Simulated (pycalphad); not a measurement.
An equivalent pycalphad script:

```python
from pycalphad import Database, equilibrium, calculate, variables as v
import numpy as np
db = Database('COST507.tdb')
comps = ['AL', 'TI', 'VA']
phases = ['AL11TI5', 'AL2TI', 'AL3M_D022', 'ALM_D019', 'ALTI', 'BCC_A2', 'FCC_A1', 'HCP_A3', 'LIQUID']
eq = equilibrium(db, comps, phases, {v.X('TI'): 0.0031, v.T: np.arange(1850, 499, -50), v.P: 101325, v.N: 1}, output=['HM', 'SM'])
```

CALPHAD calculation (pycalphad, COST 507 light-alloy database (1999)), 1 atm. These are 1990s assessments: newer ones move some temperatures and phases. Amounts are mole fractions of atoms. Kinetics are ignored, which matters at the lower temperatures.

Results at three of the temperatures:

```
T = 1750.00 K, P = 101325 Pa, N = 1 mol of atoms
G = -105546 J/mol, H = 54476 J/mol, S = 91.44 J/(mol K)  (SER reference)
chemical potentials (J/mol): Al -105220, Ti -210310
phase             fraction      x(Al)      x(Ti)
LIQUID              1.0000     0.9969     0.0031
```

```
T = 1650.00 K, P = 101325 Pa, N = 1 mol of atoms
G = -96494 J/mol, H = 51298 J/mol, S = 89.57 J/(mol K)  (SER reference)
chemical potentials (J/mol): Al -96171, Ti -200576
phase             fraction      x(Al)      x(Ti)
LIQUID              1.0000     0.9969     0.0031
```

```
T = 1150.00 K, P = 101325 Pa, N = 1 mol of atoms
G = -54404 J/mol, H = 35414 J/mol, S = 78.10 J/(mol K)  (SER reference)
chemical potentials (J/mol): Al -54089, Ti -155877
phase             fraction      x(Al)      x(Ti)
LIQUID              1.0000     0.9969     0.0031
```

Changes of the phase set, refined by bisection:

```json
[
 {"T (K)": "1073.6", "phases above": "liquid", "phases below": "AL3M_D022 + liquid"},
 {"T (K)": "938.0", "phases above": "AL3M_D022 + liquid", "phases below": "fcc + liquid"},
 {"T (K)": "935.4", "phases above": "fcc + liquid", "phases below": "fcc"},
 {"T (K)": "794.0", "phases above": "fcc", "phases below": "AL3M_D022 + fcc"}
]
```

Database names, with the compositions (at.%) that they take in these runs: AL3M_D022: Al 75 Ti 25.
